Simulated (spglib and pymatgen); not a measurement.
# Pr$_{3}$Si$_{2}$ structure problem

A powder of Pr3Si2 is tetragonal.

Simulated powder pattern, Cu Kα, λ = 1.54184 Å (kinematic, ideal powder, no thermal factors, no anomalous dispersion; the 18 strongest lines at most, above 1 %, up to 2θ = 90°):

```csv
2θ (°),I/Imax (%)
25.37,41
25.80,38
30.49,100
32.25,25
32.60,91
36.18,49
40.92,25
47.77,18
48.76,14
52.34,22
53.04,12
53.72,31
55.75,28
64.06,17
64.68,14
69.29,10.0
80.36,10
84.27,11
```

Question: Assign Miller indices and find the cell.

Answer: Centring P, a = 7.8505 Å, b = 7.8505 Å, c = 4.4108 Å, α = 90.00°, β = 90.00°, γ = 90.00°. Lines: 25.37° (210), 25.80° (111), 30.49° (201), 32.25° (220), 32.60° (211), 36.18° (310), 40.92° (002), 47.77° (410), 48.76° (212), 52.34° (411), 53.04° (222), 53.72° (331), 55.75° (312), 64.06° (511), 64.68° (412), 69.29° (213), 80.36° (621), 84.27° (532). The structure behind the pattern has space group P4/mbm (No. 127); the lines alone need not fix it.

Coordinates from mp-1079937 of the Materials Project (computed, not measured). By spglib and pymatgen, symprec 0.01 Å.
